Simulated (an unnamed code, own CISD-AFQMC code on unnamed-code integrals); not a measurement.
CH2OS, SMILES `O=CS` (O–C–S–H torsion 0°) (charge 0, multiplicity 1).

Cartesian coordinates (Å):
SMILES: O=CS
```xyz
5

O     -1.0368    -0.5433    -0.7807
C     -0.5356     0.1965     0.0110
S      1.1592     0.1917     0.5117
H     -1.0914     0.9938     0.5378
H      1.5046    -0.8387    -0.2799
```
Charge 0, spin multiplicity 1.

Frozen-core correlation energies in cc-pVDZ at a geometry from PBE0-D3(BJ)/def2-TZVP, on an HF energy of -511.42392 Ha (<S^2> = 0.00). Wave-function levels are from the unnamed code, the walk from an own CISD-AFQMC code on the unnamed code integrals (time step 0.005/Ha, trial state from CCSD amplitudes, largest double 0.09).

```csv
level,correlation energy (mHa)
MP2,-448.1
CCSD,-471.9
CCSD(T),-487.9
CCSDT(Q),-490.2
```

Problem. What correlation energy does phaseless AFQMC give, and where does it lie among these levels?

Solution. -490.0 ± 0.4 mHa (one standard error). AFQMC minus each level: MP2 -41.9 mHa, CCSD -18.1 mHa, CCSD(T) -2.1 mHa, CCSDT(Q) +0.3 mHa.
